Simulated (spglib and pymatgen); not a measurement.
La₃RuBr₃: one structure

Here is the system:

```xyz
28
Lattice="-6.1064 6.1064 6.1064 6.1064 -6.1064 6.1064 6.1064 6.1064 -6.1064" Properties=species:S:1:pos:R:3 pbc="T T T"
La     4.3881    -1.5266     4.7716
La    -1.5266     7.4413     1.7183
La     1.7183     1.5266    -1.3349
La     1.5266    -1.3349     1.7183
La     4.3881     1.5266     1.3349
La    -1.5266     4.7716     4.3881
La     1.7183    -1.5266     7.4413
La     1.5266     1.3349     4.3881
La     4.7716     4.3881    -1.5266
La    -1.3349     1.7183     1.5266
La     1.3349     4.3881     1.5266
La     7.4413     1.7183    -1.5266
Ru    -1.5266     4.5798     1.5266
Ru     4.5798     1.5266    -1.5266
Ru     1.5266     1.5266     1.5266
Ru     1.5266    -1.5266     4.5798
Br     7.6330    -1.4436     4.4968
Br     4.4968     4.5798     7.5500
Br     4.5798     7.5500     4.4968
Br     1.6097     7.6330     1.4436
Br     7.6330     1.4436     1.6097
Br     4.4968     7.6330    -1.4436
Br     4.5798     4.6629     1.6097
Br     1.6097     4.5798     4.6629
Br     7.5500     4.4968     4.5798
Br     1.4436     1.6097     7.6330
Br    -1.4436     4.4968     7.6330
Br     4.6629     1.6097     4.5798
```

Problem. Find the space group, the conventional cell and the occupied Wyckoff positions.

Solution. Cubic, point group 432, Pearson symbol cI56; the primitive cell holds 28 atoms. Sites, in one of the equivalent choices of origin:

Space group I4₁32 (No. 214); a = b = c = 12.213 Å, α = β = γ = 90.00°

| atom | site | symmetry | x | y | z |
|---|---|---|---|---|---|
| La | 24g | ..2 | 0.1093 | 0.3593 | 0.1250 |
| Ru | 8a | .32 | 0.1250 | 0.1250 | 0.1250 |
| Br | 24h | ..2 | 0.1182 | 0.1318 | 0.6250 |

Coordinates from mp-1192912 of the Materials Project (computed, not measured). By spglib and pymatgen, symprec 0.01 Å.
